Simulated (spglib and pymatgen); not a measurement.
```cif
data_H4Al4Ca4O20Si4
_chemical_formula_sum 'Ca4 Al4 Si4 H4 O20'
_space_group_name_H-M_alt 'P212121'
_space_group_IT_number 19
_space_group_name_Hall 'P 2ac 2ab'
_cell_length_a 5.75152
_cell_length_b 7.11998
_cell_length_c 8.60503
_cell_angle_alpha 90.000
_cell_angle_beta 90.000
_cell_angle_gamma 90.000
loop_
_atom_site_label
_atom_site_type_symbol
_atom_site_symmetry_multiplicity
_atom_site_Wyckoff_symbol
_atom_site_fract_x
_atom_site_fract_y
_atom_site_fract_z
_atom_site_occupancy
Ca1 Ca 4 a 0.53030 0.13630 0.33560 1
Al1 Al 4 a 0.24280 0.23770 0.00530 1
Si1 Si 4 a 0.01240 0.87910 0.18980 1
H1 H 4 a 0.47990 0.47720 0.49310 1
O1 O 4 a 0.50560 0.10440 0.06420 1
O2 O 4 a 0.25830 0.11360 0.80710 1
O3 O 4 a 0.00870 0.57000 0.42880 1
O4 O 4 a 0.07220 0.71110 0.06710 1
O5 O 4 a 0.23220 0.35140 0.21070 1
```

Problem. How many optical modes are there at Γ, of which symmetry, and which show in IR and Raman spectra?

Solution. Point group 222, 36 atoms in the primitive cell, 108 modes. Γ = 27A + 27B1 + 27B2 + 27B3. Acoustic: B1 + B2 + B3. IR active: 26B1 + 26B2 + 26B3. Raman active: 27A + 26B1 + 26B2 + 26B3. Silent: none. (Labels as in phonopy's character tables, standard setting.)

Structure: Materials Project mp-24402, relaxed with DFT. Worked out with spglib and pymatgen to 0.01 Å.
